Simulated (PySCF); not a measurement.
Se(tBu)(OSiH3), SMILES CC(C)(C)[Se]O[SiH3] (C4H12OSeSi) (GFN2-xTB optimised geometry):

```
19

Se    -0.956    -0.774     0.000
C     -1.179     1.230     0.000
C     -2.682     1.473     0.038
C     -0.489     1.778     1.237
C     -0.557     1.781    -1.272
H     -2.883     2.543     0.059
H     -3.123     1.022     0.927
H     -3.166     1.048    -0.840
H     -0.964     1.402     2.141
H      0.557     1.477     1.245
H     -0.536     2.867     1.245
H      0.501     1.528    -1.315
H     -1.049     1.372    -2.152
H     -0.652     2.867    -1.295
O      0.874    -0.774     0.000
Si     1.992    -1.407    -0.999
H      1.995    -2.867    -0.908
H      3.166    -0.767    -0.414
H      1.756    -1.002    -2.388
```

Level of theory: CAM-B3LYP/def2-SVP (PySCF).

Task: What are the frontier orbital energies and the dipole moment?

Result: HOMO-2 -10.30 eV, HOMO-1 -9.08 eV, HOMO -7.35 eV, LUMO 0.30 eV, LUMO+1 1.96 eV; dipole moment 1.68 D.

On the same geometry PySCF 2.14.0 with PBE/def2-SVP gives HOMO-2 -7.48 eV, HOMO-1 -6.52 eV, HOMO -4.77 eV, LUMO -1.90 eV, LUMO+1 -0.14 eV; dipole moment 1.57 D.

Meta-Löwdin charges at CAM-B3LYP/def2-SVP: Se1 0.31, C2 0.03, C3 -0.30, C4 -0.29, C5 -0.29, H6 0.10, H7 0.10, H8 0.10, H9 0.10, H10 0.11, H11 0.09, H12 0.10, H13 0.10, H14 0.09, O15 -0.74, Si16 0.78, H17 -0.13, H18 -0.11, H19 -0.14.
